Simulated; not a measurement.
Troubleshooting the program: a failed run on a sheet of YSb (4 atoms in the cell). The aim is a self-consistent single point with DFT, PBE, plane waves, default PAW files.

Cell that was meant: a = 5.0522 Å, b = 5.0522 Å, c = 17.0150 Å, α = 90.00°, β = 90.00°, γ = 90.00°.

Part of the input:

Input for the program:
```yaml
    - [0.000000, 5.052170, 0.000000]
    - [0.000000, 0.000000, 17.015020]
  atoms:
    - { symbol: Y, position_ang: [0.510946, 0.007235, 0.586082] }
    - { symbol: Y, position_ang: [-0.015965, 0.512699, 0.413941] }
    - { symbol: Sb, position_ang: [0.000621, -0.008836, 0.499051] }
    - { symbol: Sb, position_ang: [0.504399, 0.488898, 0.500939] }
basis:
  ecutwfc: 420.0
kpoints:
```

Output, abridged:

```
SCF iter   1: F=—  HF=-65064.921838 eV  |F-HF|=—  |Δ(HF+E_count)|=         —  Δρ=4.28e0  dr2=7.01e4  ethr=1.77e-3  ⟨swp⟩=93.0  Hψ=22504  notcnv=30  defer=290
all-band conjugate gradients solve this SCF's bands
preconditioner: auto → LDOS
SCF iter   2: F=—  HF=-25189.634439 eV  |F-HF|=—  |Δ(HF+E_count)|=    3.99e4  S|Δr|=    0.00e0  Δρ=1.88e0  dr2=1.62e4  ethr=1.77e-3  ⟨swp⟩=21.4  Hψ=6794  notcnv=0  defer=24
   [... lines left out ...]
SCF iter  24: F=—  HF=-12322.877013 eV  |F-HF|=—  |Δ(HF+E_count)|=   6.82e-6  S|Δr|=    0.00e0  Δρ=2.03e-5  dr2=2.35e-6  ethr=6.37e-8  ⟨swp⟩=5.7  Hψ=993  notcnv=0  defer=4
SCF iter  25: F=—  HF=-12322.877013 eV  |F-HF|=—  |Δ(HF+E_count)|=   3.67e-8  S|Δr|=    0.00e0  Δρ=9.57e-6  dr2=5.66e-7  ethr=4.52e-9  ⟨swp⟩=8.2  Hψ=1452  notcnv=0  defer=3
SCF iter  26: F=-12322.877013 eV  HF=-12322.877013 eV  |F-HF|=4.14e-8  |Δ(HF+E_count)|=   1.96e-8  S|Δr|=    0.00e0  Δρ=4.98e-6  dr2=5.91e-8  ethr=1.92e-10  ⟨swp⟩=58.3  Hψ=8003  notcnv=0
Error: refused after 26 iterations: one_centre_occupation = 3.71e0 (threshold 2.00e0); read on the Sb atom at site 3 (counted from 0), in its partial waves of l = 3. The loop had accepted its state. The figure is how many electrons the atom's PAW partial-wave expansion lays in one spin orbital inside its sphere. Of a state that the partial waves describe, at an atom whose sphere does not reach far into another's, it is at most what a level can hold: about one, and more with the corrected tetrahedra; the threshold leaves room over one. Most likely the run has filled a ghost state, a level that the dataset's projectors bind and the atom lacks (a dataset that is sound under one [...]
```

Q: Diagnose the run.

A: The fault is this: fractional positions typed under position_ang. The same three numbers mean different points as fractional and as Cartesian coordinates. To fix it, make label and numbers agree, by changing either. The run ended without a result after 26 iterations.

The sound input it was made from differs as follows (other fixes are possible):
```diff
-    - { symbol: Y, position_ang: [0.510946, 0.007235, 0.586082] }
-    - { symbol: Y, position_ang: [-0.015965, 0.512699, 0.413941] }
-    - { symbol: Sb, position_ang: [0.000621, -0.008836, 0.499051] }
-    - { symbol: Sb, position_ang: [0.504399, 0.488898, 0.500939] }
+    - { symbol: Y, position: [0.510947, 0.007235, 0.586082] }
+    - { symbol: Y, position: [-0.015963, 0.512700, 0.413935] }
+    - { symbol: Sb, position: [0.000620, -0.008836, 0.499048] }
+    - { symbol: Sb, position: [0.504397, 0.488901, 0.500935] }
```

With that input, the run converged in 9 iterations: free energy E − TS (on the zero of these files) -20665.7090 eV; Fermi level (on the code's own zero) 1.37 eV; pressure averaged over the cell with its vacuum 1.76 GPa; largest force (vector length) 0.906 eV/Å (DFT, PBE, plane waves, default PAW files).

On the sound input: the starting cell was generated: these elements placed on a structure prototype, without a prior relaxation; it need not be a known phase or ordering of this composition. Its atoms were displaced at random. Spin-orbit coupling is off.
